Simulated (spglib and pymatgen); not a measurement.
```cif
data_GeSi7
_chemical_formula_sum 'Si7 Ge1'
_space_group_name_H-M_alt 'P-43m'
_space_group_IT_number 215
_space_group_name_Hall 'P -4 2 3'
_cell_length_a 5.46540
_cell_length_b 5.46540
_cell_length_c 5.46540
_cell_angle_alpha 90.000
_cell_angle_beta 90.000
_cell_angle_gamma 90.000
loop_
_atom_site_label
_atom_site_type_symbol
_atom_site_symmetry_multiplicity
_atom_site_Wyckoff_symbol
_atom_site_fract_x
_atom_site_fract_y
_atom_site_fract_z
_atom_site_occupancy
Si1 Si 4 e 0.25262 0.25262 0.25262 1
Si2 Si 3 c 0.00000 0.50000 0.50000 1
Ge1 Ge 1 a 0.00000 0.00000 0.00000 1
```

Problem. Compute the powder pattern for Cu Kα radiation (λ = 1.54184 Å).

Solution. Simulated powder pattern, Cu Kα, λ = 1.54184 Å (kinematic, ideal powder, no thermal factors, no anomalous dispersion; the 30 strongest lines at most, above 1 %, up to 2θ = 90°):

```
2θ (°)  I/Imax (%)          hkl
------  ----------  -----------
16.22           13        (100)
23.01           13        (110)
28.28          100        (111)
32.77          2.7        (200)
36.77          8.7        (210)
40.43          6.3        (211)
47.03           67        (220)
50.07          4.2  (221)+(300)
52.98          2.8        (310)
55.79           41        (311)
61.14          1.4        (320)
63.71          3.2        (321)
68.70           11        (400)
71.12          2.5  (322)+(410)
73.52          1.6  (411)+(330)
75.88           16        (331)
80.54          1.7        (421)
87.42           23        (422)
```

Structure: Materials Project mp-1094056, relaxed with DFT. (spglib and pymatgen; tolerance 0.01 Å.)
